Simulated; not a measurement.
Input and output of a self-consistent single point for the (110) slab of RuAl (cut from a parent of space group no. 221; 10 atoms in the cell) (unnamed code).

Computed with PBE (plane waves, PAW; the unnamed code).

The change in words: vacuum of 5 angstrom (first run: 14 Å). Reference geometry:
```yaml
crystal:
  lattice:
    - [2.97505, 0.00000, 0.00000]
    - [0.00000, 4.20736, 0.00000]
    - [0.00000, 0.00000, 22.41472]
  atoms:
    - { symbol: Al, position: [0.50000, 0.25000, 0.31229] }
    - { symbol: Ru, position: [0.00000, 0.75000, 0.31229] }
    - { symbol: Al, position: [0.50000, 0.75000, 0.40614] }
    - { symbol: Ru, position: [0.00000, 0.25000, 0.40614] }
    - { symbol: Al, position: [0.50000, 0.25000, 0.50000] }
    - { symbol: Ru, position: [0.00000, 0.75000, 0.50000] }
    - { symbol: Al, position: [0.50000, 0.75000, 0.59385] }
    - { symbol: Ru, position: [0.00000, 0.25000, 0.59385] }
    - { symbol: Al, position: [0.50000, 0.25000, 0.68771] }
    - { symbol: Ru, position: [0.00000, 0.75000, 0.68771] }
```

Reference input (self-consistent single point, DFT, PBE, plane waves, default PAW files): basis.ecutwfc = 30.9 Ry; kpoints.mp_grid.grid = 7 5 1; hamiltonian.xc = pbe; hamiltonian.pseudopotentials = {kind: paw} (the program's default PAW files); scf.occupations.method = fermi_dirac; scf.occupations.width = 0.0073 Ry. This run's input differs from it in these lines:

Input for the unnamed code:
```diff
@@ -5,14 +5,14 @@
     - [0.00000000, 4.20735600, 0.00000000]
-    - [0.00000000, 0.00000000, 22.41472200]
+    - [0.00000000, 0.00000000, 13.41471100]
   atoms:
-    - { symbol: Al, position: [0.50000000, 0.25000000, 0.31229500] }
-    - { symbol: Ru, position: [0.00000000, 0.75000000, 0.31229500] }
-    - { symbol: Al, position: [0.50000000, 0.75000000, 0.40614500] }
-    - { symbol: Ru, position: [0.00000000, 0.25000000, 0.40614500] }
-    - { symbol: Al, position: [0.50000000, 0.25000000, 0.49999800] }
-    - { symbol: Ru, position: [0.00000000, 0.75000000, 0.49999800] }
-    - { symbol: Al, position: [0.50000000, 0.75000000, 0.59385100] }
-    - { symbol: Ru, position: [0.00000000, 0.25000000, 0.59385100] }
-    - { symbol: Al, position: [0.50000000, 0.25000000, 0.68770500] }
-    - { symbol: Ru, position: [0.00000000, 0.75000000, 0.68770500] }
+    - { symbol: Al, position: [0.50000000, 0.25000000, 0.18636300] }
+    - { symbol: Ru, position: [0.00000000, 0.75000000, 0.18636300] }
+    - { symbol: Al, position: [0.50000000, 0.75000000, 0.34317700] }
+    - { symbol: Ru, position: [0.00000000, 0.25000000, 0.34317700] }
+    - { symbol: Al, position: [0.50000000, 0.25000000, 0.49999700] }
+    - { symbol: Ru, position: [0.00000000, 0.75000000, 0.49999700] }
+    - { symbol: Al, position: [0.50000000, 0.75000000, 0.65681600] }
+    - { symbol: Ru, position: [0.00000000, 0.25000000, 0.65681600] }
+    - { symbol: Al, position: [0.50000000, 0.25000000, 0.81363700] }
+    - { symbol: Ru, position: [0.00000000, 0.75000000, 0.81363700] }
 basis:
```

Output, abridged:

```
SCF iter   1: F=—  HF=-32084.041338 eV  |F-HF|=—  |Δ(HF+E_count)|=         —  Δρ=7.62e-3  dr2=3.18e-1  ethr=1.77e-3  ⟨swp⟩=7.8  Hψ=2754  notcnv=0  defer=2
all-band conjugate gradients solve this SCF's bands
preconditioner: auto → LDOS
SCF iter   2: F=—  HF=-32084.032308 eV  |F-HF|=—  |Δ(HF+E_count)|=   9.03e-3  Δρ=4.82e-3  dr2=3.17e-2  ethr=3.34e-4  ⟨swp⟩=2.7  Hψ=1176  notcnv=0  defer=6
   [... lines left out ...]
SCF iter   5: F=—  HF=-32084.025278 eV  |F-HF|=—  |Δ(HF+E_count)|=   5.56e-5  Δρ=9.04e-5  dr2=6.76e-5  ethr=6.17e-7  ⟨swp⟩=2.0  Hψ=969  notcnv=0  defer=6
SCF iter   6: F=—  HF=-32084.024809 eV  |F-HF|=—  |Δ(HF+E_count)|=   4.68e-4  Δρ=3.60e-5  dr2=4.42e-6  ethr=7.11e-8  ⟨swp⟩=2.0  Hψ=1006  notcnv=0  defer=6
SCF iter   7: F=—  HF=-32084.024810 eV  |F-HF|=—  |Δ(HF+E_count)|=   7.53e-7  Δρ=1.32e-5  dr2=4.58e-7  ethr=4.66e-9  ⟨swp⟩=2.0  Hψ=1007  notcnv=0  defer=6
SCF iter   8: F=-32084.024810 eV  HF=-32084.024810 eV  |F-HF|=4.58e-9  |Δ(HF+E_count)|=   1.14e-7  Δρ=3.77e-6  dr2=2.59e-8  ethr=1.05e-10  ⟨swp⟩=10.0  Hψ=3139  notcnv=0
SCF 1 converged in 8 iterations: F = -32084.024810 eV  dr2 = 2.59e-8
Free energy (F): -32084.024810 eV
Internal energy: -32083.707145 eV  (E = F + TS)
E sigma→0 (E₀):  -32083.865977 eV
Entropy (-TS):   -0.317665 eV (-31.767 meV/atom)
Fermi energy:    12.024005 eV
--- Forces (eV/Å), atoms counted from 1 ---
  atom   1  Al     0.00000000     0.00000000    -0.21653947
  atom   2  Ru     0.00000000    -0.00000000    -0.22944613
  atom   3  Al    -0.00000000    -0.00000000    -0.05652496
  atom   4  Ru     0.00000000     0.00000000     0.01677997
  atom   5  Al    -0.00000000     0.00000000     0.00000000
  atom   6  Ru     0.00000000    -0.00000000     0.00000000
  atom   7  Al     0.00000000     0.00000000     0.05652496
  atom   8  Ru    -0.00000000    -0.00000000    -0.01677997
  atom   9  Al    -0.00000000    -0.00000000     0.21653947
  atom  10  Ru    -0.00000000     0.00000000     0.22944613
--- Stress (GPa, compression-positive) ---
       -0.297897      -0.000000       0.000000
       -0.000000       0.431612       0.000000
        0.000000      -0.000000       1.937709
  P = ⅓ Tr σ = 0.6905 GPa (6.905 kbar)
  The stress holds the Pulay correction. Without it, at fixed plane waves, as pw.x and ABINIT print it: P = 0.6373 GPa
```

The run converged in 8 iterations. Against the reference run the free energy drops by 6.9 meV/atom and the largest force goes from 0.178 to 0.229 eV/Å.

The starting cell has typed, rounded lattice constants, without a prior relaxation at this level. The slab is cut from that crystal, and its faces are unrelaxed. Its lattice was rescaled by up to half a per cent. Spin polarisation is off.
